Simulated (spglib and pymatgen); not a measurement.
```
CELL_PARAMETERS angstrom
     -2.76236     4.43527     4.77062
      2.76236    -4.43527     4.77062
      2.76236     4.43527    -4.77062
ATOMIC_POSITIONS crystal
  Cs 0.30858 0.55858 0.75000
  Cs 0.69142 0.44142 0.25000
  Hg 0.90399 0.83330 0.07069
  Hg 0.09601 0.16670 0.92931
  Hg 0.26261 0.83330 0.42931
  Hg 0.73739 0.16670 0.57069
```

Q: Compute the reciprocal basis b1, b2, b3 (a_i·b_j = 2π δ_ij).

A: rows in 1/Å:
```
0.0000  0.7083  0.6585
1.1373  0.0000  0.6585
1.1373  0.7083  0.0000
```

Zone volume 1.061 Å⁻³.

Q: How many irreducible k-points remain of a Γ-centred 7×7×7 mesh, with time reversal?

A: 64 of 343.

The structure is the DFT-relaxed one (GGA, GGA+U or r2SCAN) of Materials Project entry mp-574379. By spglib and pymatgen, symprec 0.01 Å.
